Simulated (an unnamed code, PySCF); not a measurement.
Gas-phase reaction (SMILES): O[Si](O)(O)Br [bromo(trihydroxy)silane] -> [OH] (HO) + O[Si](O)Br; the O-Si bond at the site shown breaks (other sites are not compared here).

Geometries: B3LYP-D3(BJ)/def2-TZVP minima from the unnamed code, one conformer each, not searched for the lowest. Cores are frozen in the correlated levels unless marked. Open shells are spin-unrestricted. Spin-orbit coupling is left out. The frozen core is the preceding noble-gas configuration, with the filled d and f shells of earlier blocks. No relativistic terms. CBS(X,Y): correlation extrapolated as X^-3; Hartree-Fock from the larger set. [CCSD(T)-MP2]/basis is that difference in the basis named. Thermal terms are rigid-rotor harmonic-oscillator values from B3LYP-D3(BJ) frequencies (unnamed code or PySCF) at 298.15 K and 1 atm. 1 Eh = 627.5095 kcal/mol.

```json
[
 {"species": "O[Si](O)(O)Br", "E, RI-MP2/CBS(def2-TZVPP,def2-QZVPP)+[CCSD(T)-MP2]/def2-TZVPP (unnamed code) (Eh)": "-3089.30531", "E, wB97X-V/def2-TZVPD (unnamed code) (Eh)": "-3091.10112", "H - E (Eh)": "0.05249"},
 {"species": "[OH] (HO)", "E, RI-MP2/CBS(def2-TZVPP,def2-QZVPP)+[CCSD(T)-MP2]/def2-TZVPP (unnamed code) (Eh)": "-75.67691", "E, wB97X-V/def2-TZVPD (unnamed code) (Eh)": "-75.73938", "H - E (Eh)": "0.01169"},
 {"species": "O[Si](O)Br", "E, RI-MP2/CBS(def2-TZVPP,def2-QZVPP)+[CCSD(T)-MP2]/def2-TZVPP (unnamed code) (Eh)": "-3013.40622", "E, wB97X-V/def2-TZVPD (unnamed code) (Eh)": "-3015.14520", "H - E (Eh)": "0.03571"}
]
```

Work out ΔE and ΔH at 298.15 K at the first level, then ΔH at the second.


1. ΔE = [(-75.67691) + (-3013.40622)] - [(-3089.30531)] = 0.22218 Eh = 139.4 kcal/mol at RI-MP2/CBS(def2-TZVPP,def2-QZVPP)+[CCSD(T)-MP2]/def2-TZVPP.
2. The terms H - E add up to -0.00509 Eh, so ΔH = (0.22218 + (-0.00509))×627.5095 = 136.2 kcal/mol.
3. At wB97X-V/def2-TZVPD the same steps give ΔE = 135.9 and ΔH = 132.7 kcal/mol, a shift of -3.5 from the first level.
4. These values are not checked against measurement here, since the tables used lack a sound gas-phase enthalpy of formation for at least one species.
